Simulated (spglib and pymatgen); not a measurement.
# Hf5Ga3: a form to analyse

```cif
data_Ga6Hf10
_chemical_formula_sum 'Hf10 Ga6'
_space_group_name_H-M_alt 'P63/mcm'
_space_group_IT_number 193
_space_group_name_Hall '-P 6c 2'
_cell_length_a 7.95337
_cell_length_b 7.95337
_cell_length_c 5.66166
_cell_angle_alpha 90.000
_cell_angle_beta 90.000
_cell_angle_gamma 120.000
loop_
_atom_site_label
_atom_site_type_symbol
_atom_site_symmetry_multiplicity
_atom_site_Wyckoff_symbol
_atom_site_fract_x
_atom_site_fract_y
_atom_site_fract_z
_atom_site_occupancy
Hf1 Hf 4 d 0.33333 0.66667 0.00000 1
Hf2 Hf 6 g 0.24203 0.24203 0.75000 1
Ga1 Ga 6 g 0.39285 0.39285 0.25000 1
```

Question: Which lines does a powder of this crystal give with Cu Kα radiation (λ = 1.54184 Å)?

Answer: Simulated powder pattern, Cu Kα, λ = 1.54184 Å (kinematic, ideal powder, no thermal factors, no anomalous dispersion; the 30 strongest lines at most, above 1 %, up to 2θ = 90°):

| 2θ (°) | d (Å) | I/Imax (%) | hkl |
|---|---|---|---|
| 22.36 | 3.977 | 4.1 | (1 1 -2 0) |
| 25.87 | 3.444 | 19 | (2 0 -2 0) |
| 27.41 | 3.254 | 16 | (1 1 -2 1) |
| 31.61 | 2.831 | 10 | (0002) |
| 34.25 | 2.618 | 34 | (1 0 -1 2) |
| 34.45 | 2.603 | 44 | (2 1 -3 0) |
| 38.04 | 2.365 | 100 | (2 1 -3 1) |
| 39.06 | 2.306 | 82 | (1 1 -2 2) |
| 39.24 | 2.296 | 41 | (3 0 -3 0) |
| 48.53 | 1.876 | 3.8 | (2 2 -4 1) |
| 53.19 | 1.722 | 3.9 | (4 0 -4 0) |
| 53.76 | 1.705 | 2.9 | (1 1 -2 3) |
| 56.56 | 1.627 | 25 | (2 2 -4 2) |
| 58.27 | 1.584 | 8.5 | (3 1 -4 2) |
| 58.40 | 1.580 | 3.4 | (3 2 -5 0) |
| 60.60 | 1.528 | 26 | (2 1 -3 3) |
| 60.86 | 1.522 | 14 | (3 2 -5 1) |
| 61.72 | 1.503 | 17 | (4 1 -5 0) |
| 63.20 | 1.471 | 23 | (4 0 -4 2) |
| 66.00 | 1.415 | 9.7 | (0004) |
| 71.00 | 1.328 | 2.5 | (4 1 -5 2) |
| 72.63 | 1.302 | 7.1 | (4 2 -6 0) |
| 73.35 | 1.291 | 8.0 | (3 3 -6 1) |
| 76.63 | 1.244 | 9.2 | (2 1 -3 4) |
| 76.98 | 1.239 | 13 | (5 0 -5 2) |
| 77.10 | 1.237 | 3.3 | (5 1 -6 0) |
| 79.03 | 1.212 | 6.8 | (3 2 -5 3) |
| 79.27 | 1.209 | 6.1 | (5 1 -6 1) |
| 79.56 | 1.205 | 11 | (3 0 -3 4) |
| 79.91 | 1.200 | 9.1 | (3 3 -6 2) |

The structure is the DFT-relaxed one (GGA, GGA+U or r2SCAN) of Materials Project entry mp-22337. (spglib and pymatgen; tolerance 0.01 Å.)
